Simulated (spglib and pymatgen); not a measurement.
KBi$_{3}$F$_{10}$ in Fm-3m

```cif
data_Bi24F80K8
_chemical_formula_sum 'K8 Bi24 F80'
_space_group_name_H-M_alt 'Fm-3m'
_space_group_IT_number 225
_space_group_name_Hall '-F 4 2 3'
_cell_length_a 11.93675
_cell_length_b 11.93675
_cell_length_c 11.93675
_cell_angle_alpha 90.000
_cell_angle_beta 90.000
_cell_angle_gamma 90.000
loop_
_atom_site_label
_atom_site_type_symbol
_atom_site_symmetry_multiplicity
_atom_site_Wyckoff_symbol
_atom_site_fract_x
_atom_site_fract_y
_atom_site_fract_z
_atom_site_occupancy
K1 K 8 c 0.25000 0.25000 0.25000 1
Bi1 Bi 24 e 0.00000 0.00000 0.24024 1
F1 F 48 i 0.16504 0.16504 0.50000 1
F2 F 32 f 0.11545 0.11545 0.11545 1
```

Do the factor-group analysis of the Γ-point phonons.

Point group m-3m, 28 atoms in the primitive cell, 84 modes. Γ = 3A1g + A2g + 4Eg + 4T1g + 6T2g + 2A2u + 2Eu + 8T1u + 4T2u. Acoustic: T1u. IR active: 7T1u. Raman active: 3A1g + 4Eg + 6T2g. Silent: A2g + 4T1g + 2A2u + 2Eu + 4T2u. (Labels as in phonopy's character tables, standard setting.)

Coordinates from mp-1211670 of the Materials Project (computed, not measured). (spglib and pymatgen; tolerance 0.01 Å.)
